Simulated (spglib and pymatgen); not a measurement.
```
CELL_PARAMETERS angstrom
     11.37665     0.00000     0.00000
      0.00000     6.45656     0.00000
      0.00000     0.00000     5.05135
ATOMIC_POSITIONS crystal
  Ca 0.22460 0.25000 0.51148
  Ca 0.77540 0.75000 0.48852
  Ca 0.27540 0.75000 0.01148
  Ca 0.72460 0.25000 0.98852
  Mg 0.00000 0.50000 0.00000
  Mg 0.50000 0.50000 0.50000
  Mg 0.50000 0.00000 0.50000
  Mg 0.00000 0.00000 0.00000
  Ge 0.41919 0.25000 0.07882
  Ge 0.58081 0.75000 0.92118
  Ge 0.08081 0.75000 0.57882
  Ge 0.91919 0.25000 0.42118
  O  0.85182 0.46805 0.26408
  O  0.14818 0.53195 0.73592
  O  0.64818 0.53195 0.76408
  O  0.35182 0.46805 0.23592
  O  0.35182 0.03195 0.23592
  O  0.64818 0.96805 0.76408
  O  0.14818 0.96805 0.73592
  O  0.85182 0.03195 0.26408
  O  0.94289 0.75000 0.75615
  O  0.05711 0.25000 0.24385
  O  0.55711 0.25000 0.25615
  O  0.44289 0.75000 0.74385
  O  0.42019 0.25000 0.73059
  O  0.57981 0.75000 0.26941
  O  0.07981 0.75000 0.23059
  O  0.92019 0.25000 0.76941
```

Write the same structure as an XYZ file.


```xyz
28
Lattice="11.3766 0.0000 0.0000 0.0000 6.4566 0.0000 0.0000 0.0000 5.0514" Properties=species:S:1:pos:R:3 pbc="T T T"
Ca     2.5552     1.6141     2.5837
Ca     8.8215     4.8424     2.4677
Ca     3.1331     4.8424     0.0580
Ca     8.2435     1.6141     4.9934
Mg     0.0000     3.2283     0.0000
Mg     5.6883     3.2283     2.5257
Mg     5.6883     0.0000     2.5257
Mg     0.0000     0.0000     0.0000
Ge     4.7690     1.6141     0.3981
Ge     6.6077     4.8424     4.6532
Ge     0.9193     4.8424     2.9238
Ge    10.4573     1.6141     2.1275
O      9.6909     3.0220     1.3340
O      1.6858     3.4346     3.7174
O      7.3741     3.4346     3.8596
O      4.0025     3.0220     1.1917
O      4.0025     0.2063     1.1917
O      7.3741     6.2503     3.8596
O      1.6858     6.2503     3.7174
O      9.6909     0.2063     1.3340
O     10.7269     4.8424     3.8196
O      0.6497     1.6141     1.2318
O      6.3380     1.6141     1.2939
O      5.0386     4.8424     3.7574
O      4.7804     1.6141     3.6905
O      6.5963     4.8424     1.3609
O      0.9080     4.8424     1.1648
O     10.4687     1.6141     3.8866
```

Structure: Materials Project mp-558362, relaxed with DFT. Worked out with spglib and pymatgen to 0.01 Å.
